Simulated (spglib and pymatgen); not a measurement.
**TbZn₂ structure problem**

```yaml
crystal:
  lattice:
    - [-2.22738, 3.54592, 3.74206]
    - [2.22738, -3.54592, 3.74206]
    - [2.22738, 3.54592, -3.74206]
  atoms:
    - { symbol: Tb, position: [0.22080, 0.47080, 0.75000] }
    - { symbol: Tb, position: [0.77920, 0.52920, 0.25000] }
    - { symbol: Zn, position: [0.21146, 0.16589, 0.04557] }
    - { symbol: Zn, position: [0.78854, 0.83411, 0.95443] }
    - { symbol: Zn, position: [0.62032, 0.16589, 0.45443] }
    - { symbol: Zn, position: [0.37968, 0.83411, 0.54557] }
```

### Question
Give the reciprocal lattice vectors (with 2π) and the volume of the Brillouin zone.

### Answer
rows in 1/Å:
```
0.0000  0.8860  0.8395
1.4104  0.0000  0.8395
1.4104  0.8860  0.0000
```

Zone volume 2.098 Å⁻³.

### Question
How many irreducible k-points remain of a Γ-centred 12×12×12 mesh, with time reversal?

### Answer
280 of 1728.

Coordinates from mp-2338 of the Materials Project (computed, not measured). Analysis: spglib and pymatgen, 0.01 Å.
